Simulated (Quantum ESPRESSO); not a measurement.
# Worked example: self-consistent single point of TiMo (P1, 2 atoms in the cell) in Quantum ESPRESSO

Level of theory: PBEsol, GBRV 1.5 ultrasoft (PBESOL) pseudopotentials (plane waves; Quantum ESPRESSO).

Input as run:

```fortran
&CONTROL
   calculation = 'scf'
   prefix = 'TiMo'
   outdir = './tmp'
   pseudo_dir = './'
   tprnfor = .true.
   tstress = .true.
/
&SYSTEM
   ibrav = 0
   nat = 2
   ntyp = 2
   ecutwfc = 50
   ecutrho = 400
   occupations = 'smearing'
   smearing = 'gauss'
   degauss = 0.0099958
/
&ELECTRONS
   conv_thr = 1.0d-10
/
ATOMIC_SPECIES
Ti    47.8670  ti_pbesol_v1.4.uspp.F.UPF
Mo    95.9500  mo_pbesol_v1.uspp.F.UPF
CELL_PARAMETERS {bohr}
   3.0114108604    -4.4605567877     0.0000000000
   3.0114108604     4.4605567877     0.0000000000
   0.0000000000     0.0000000000     8.0326966325
ATOMIC_POSITIONS {angstrom}
Ti    1.5916656839   -0.0038781783    2.1111583445
Mo    0.0019043161    0.0038781783    0.0142016555
K_POINTS {automatic}
10 10 6  0 0 0
```

Log, with long lists cut:

```
     G-vector sticks info
     --------------------
     sticks:   dense  smooth     PW     G-vecs:    dense   smooth      PW
     Sum         859     433    137                29105    10297    1997

     bravais-lattice index     =            0
     lattice parameter (alat)  =       5.3819  a.u.
     unit-cell volume          =     215.7995 (a.u.)^3
     number of atoms/cell      =            2
     number of atomic types    =            2
     number of electrons       =        26.00
     number of Kohn-Sham states=           17
     kinetic-energy cutoff     =      50.0000  Ry
     charge density cutoff     =     400.0000  Ry
     scf convergence threshold =      1.0E-10
     mixing beta               =       0.7000
     number of iterations used =            8  plain     mixing
     Exchange-correlation= SLA  PW   PSX  PSC
                           (   1   4  10   8   0   0   0)

     crystal axes: (cart. coord. in units of alat)
               a(1) = (   0.559541  -0.828803   0.000000 )
               a(2) = (   0.559541   0.828803   0.000000 )
               a(3) = (   0.000000   0.000000   1.492531 )

     reciprocal axes: (cart. coord. in units 2 pi/alat)
               b(1) = (  0.893589 -0.603280  0.000000 )
               b(2) = (  0.893589  0.603280 -0.000000 )
               b(3) = ( -0.000000  0.000000  0.670003 )

     ./ti_pbesol_v1.4.uspp.F.UPF
     Pseudo is Ultrasoft + core correction, Zval = 12.0
     Using radial grid of  851 points,  6 beta functions with:
     Q(r) pseudized with  6 coefficients,  rinner =    1.000   1.000   1.000
                                                       1.000   1.000

     ./mo_pbesol_v1.uspp.F.UPF
     Pseudo is Ultrasoft + core correction, Zval = 14.0
     Using radial grid of  889 points,  6 beta functions with:
     Q(r) pseudized with  6 coefficients,  rinner =    1.000   1.000   1.000
                                                       1.000   1.000

     atomic species   valence    mass     pseudopotential
     Ti               12.00    47.86700     Ti( 1.00)
     Mo               14.00    95.95000     Mo( 1.00)

     No symmetry found

   Cartesian axes

     site n.     atom                  positions (alat units)
         1        Ti     tau(   1) = (   0.5588725  -0.0013617   0.7412790  )
         2        Mo     tau(   2) = (   0.0006687   0.0013617   0.0049865  )

     number of k points=   304  Gaussian smearing, width (Ry)=  0.0100

     Number of k-points >= 100: set verbosity='high' to print them.

     Dense  grid:    29105 G-vectors     FFT dimensions: (  36,  36,  54)

     Smooth grid:    10297 G-vectors     FFT dimensions: (  25,  25,  40)

     Initial potential from superposition of free atoms

     starting charge      24.9990, renormalised to      26.0000

     negative rho (up, down):  8.681E-04 0.000E+00

     Self-consistent Calculation

     iteration #  1     ecut=    50.00 Ry     beta= 0.70
     Davidson diagonalization with overlap
     ethr =  1.00E-02,  avg # of iterations =  2.1

     negative rho (up, down):  5.121E-04 0.000E+00

     total energy              =    -255.72788312 Ry
     estimated scf accuracy    <       3.76678086 Ry

     iteration #  2     ecut=    50.00 Ry     beta= 0.70
     Davidson diagonalization with overlap
     ethr =  1.00E-02,  avg # of iterations =  5.2

     negative rho (up, down):  3.345E-04 0.000E+00

     total energy              =    -257.39142023 Ry
     estimated scf accuracy    <      21.44809000 Ry

     iteration #  3     ecut=    50.00 Ry     beta= 0.70
     Davidson diagonalization with overlap
     ethr =  1.00E-02,  avg # of iterations =  3.5

     negative rho (up, down):  3.679E-04 0.000E+00

     total energy              =    -258.70497664 Ry
     estimated scf accuracy    <       2.88116243 Ry

   [... 11 blocks of this kind left out ...]

     iteration # 15     ecut=    50.00 Ry     beta= 0.70
     Davidson diagonalization with overlap
     ethr =  3.44E-11,  avg # of iterations =  2.9

     negative rho (up, down):  5.552E-04 0.000E+00

     total energy              =    -258.49790466 Ry
     estimated scf accuracy    <          8.2E-10 Ry

     iteration # 16     ecut=    50.00 Ry     beta= 0.70
     Davidson diagonalization with overlap
     ethr =  3.17E-12,  avg # of iterations =  3.8

     negative rho (up, down):  5.552E-04 0.000E+00

     End of self-consistent calculation

     Number of k-points >= 100: set verbosity='high' to print the bands.

     the Fermi energy is    17.1925 ev

!    total energy              =    -258.49790466 Ry
     estimated scf accuracy    <          2.0E-11 Ry
     smearing contrib. (-TS)   =      -0.00148844 Ry
     internal energy E=F+TS    =    -258.49641622 Ry

     The total energy is F=E-TS. E is the sum of the following terms:
     one-electron contribution =     -57.58576476 Ry
     hartree contribution      =      41.60446400 Ry
     xc contribution           =     -37.13483301 Ry
     ewald contribution        =    -205.38028245 Ry

     convergence has been achieved in  16 iterations

     negative rho (up, down):  5.552E-04 0.000E+00

     Forces acting on atoms (cartesian axes, Ry/au):

     atom    1 type  1   force =     0.00088819    0.00092436    0.00549080
     atom    2 type  2   force =    -0.00088819   -0.00092436   -0.00549080

     Total force =     0.007974     Total SCF correction =     0.000004

     negative rho (up, down):  5.552E-04 0.000E+00
          total   stress  (Ry/bohr**3)                   (kbar)     P=      -68.38
  -0.00046542  -0.00000010   0.00000037          -68.47       -0.01        0.05
  -0.00000010  -0.00053395   0.00000062           -0.01      -78.55        0.09
   0.00000037   0.00000062  -0.00039505            0.05        0.09      -58.11

   JOB DONE.
```

The run converged in 16 iterations.

The starting cell comes from a database of computed structures (which also holds hypothetical and non-ambient phases and stackings), without a prior relaxation at this level. Its atoms were displaced at random from the sites of space group no. 65. Spin polarisation is off. With a pressure of about -7 GPa the cell is away from its equilibrium volume at this level.

Cost on one core of a shared machine: roughly 4 min.
